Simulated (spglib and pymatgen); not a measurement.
```cif
data_H32Be4O32S4
_chemical_formula_sum 'Be4 H32 S4 O32'
_space_group_name_H-M_alt 'I-4c2'
_space_group_IT_number 120
_space_group_name_Hall 'I -4 -2c'
_cell_length_a 8.19921
_cell_length_b 8.19921
_cell_length_c 10.23709
_cell_angle_alpha 90.000
_cell_angle_beta 90.000
_cell_angle_gamma 90.000
loop_
_atom_site_label
_atom_site_type_symbol
_atom_site_symmetry_multiplicity
_atom_site_Wyckoff_symbol
_atom_site_fract_x
_atom_site_fract_y
_atom_site_fract_z
_atom_site_occupancy
Be1 Be 4 b 0.00000 0.00000 0.00000 1
H1 H 16 i 0.21785 0.12820 0.11368 1
H2 H 16 i 0.04424 0.23185 0.11794 1
S1 S 4 c 0.00000 0.50000 0.25000 1
O1 O 16 i 0.10394 0.13510 0.08102 1
O2 O 16 i 0.41895 0.12644 0.16745 1
```

### Question
Decompose the zone-centre vibrations into irreducible representations and say which are IR or Raman active.

### Answer
Point group -42m, 36 atoms in the primitive cell, 108 modes. Γ = 12A1 + 12A2 + 14B1 + 14B2 + 28E. Acoustic: B2 + E. IR active: 13B2 + 27E. Raman active: 12A1 + 14B1 + 13B2 + 27E. Silent: 12A2. (Labels as in phonopy's character tables, standard setting.)

Structure: Materials Project mp-1183513, relaxed with DFT. Analysis: spglib and pymatgen, 0.01 Å.
